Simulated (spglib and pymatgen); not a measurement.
Total pair distribution g(r) of the ideal crystal, all pairs weighted alike, broadened by a Gaussian of σ = 0.08 Å:

(r (Å), g(r)): (1.8, 0.00); (1.9, 0.01); (2.0, 0.28); (2.1, 2.62); (2.2, 5.21); (2.3, 2.18); (2.4, 0.19); (2.5, 0.00); (2.6, 0.00); (2.7, 0.00); (2.8, 0.07); (2.9, 0.93); (3.0, 2.83); (3.1, 2.90); (3.2, 2.67); (3.3, 1.02); (3.4, 0.13); (3.5, 0.36); (3.6, 0.65); (3.7, 0.38); (3.8, 1.07); (3.9, 1.61); (4.0, 0.52); (4.1, 0.04); (4.2, 0.06); (4.3, 0.63); (4.4, 1.30); (4.5, 0.57); (4.6, 0.13); (4.7, 0.93); (4.8, 2.22); (4.9, 1.68); (5.0, 2.27); (5.1, 2.20); (5.2, 0.85); (5.3, 0.51); (5.4, 1.74); (5.5, 1.99); (5.6, 0.80); (5.7, 0.11); (5.8, 0.01); (5.9, 0.14); (6.0, 0.60)

Question: To which candidate does the pair distribution belong?
A. VO, R-3m, hexagonal axes (No. 166), a = b = 3.1971 Å, c = 7.1809 Å, α = β = 90.00°, γ = 120.00°
B. V7O13, P-1 (No. 2), a = 5.4442 Å, b = 7.0079 Å, c = 11.1417 Å, α = 84.08°, β = 89.02°, γ = 70.84°
C. MnV3, Fm-3m (No. 225), a = b = c = 5.8243 Å, α = β = γ = 90.00°
D. VO2, I4/mmm (No. 139), a = b = 8.4267 Å, c = 3.7750 Å, α = β = γ = 90.00°

Answer: A, VO, R-3m, hexagonal axes (No. 166), a = b = 3.1971 Å, c = 7.1809 Å, α = β = 90.00°, γ = 120.00°

Other candidates: VO2, DFT-relaxed, Materials Project mp-20593; MnV3, DFT-relaxed, Materials Project mp-864984; V7O13, DFT-relaxed, Materials Project mp-27151.

Coordinates from mp-714885 of the Materials Project (computed, not measured). Worked out with spglib and pymatgen to 0.01 Å.
